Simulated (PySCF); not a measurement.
Level of theory: PBE-D3(BJ)/def2-TZVP // CAM-B3LYP-D3(BJ)/def2-TZVP run with PySCF 2.14.0. All species are isolated molecules in the gas phase. One relaxed conformer stands for a flexible species; it need not be the lowest. 

Reference species (SMILES): `C/C(O)=C/C#N` (neutral, multiplicity 1).

```
Item                       Value
----------------------  --------
S1 oscillator strength     0.000
HOMO–LUMO gap            4.40 eV
LUMO                    -1.80 eV
```

After one change: the S1 oscillator strength stays essentially unchanged; the HOMO–LUMO gap drops by 0.03 eV; the LUMO rises by 0.12 eV.

Problem. What was changed between the two runs? The new species is one of these.
(A) `CC(=O)CC#N`
(B) `C=C(O)CC#N`
(C) `C/C(O)=C\C#N`

Solution. C, `C/C(O)=C\C#N`
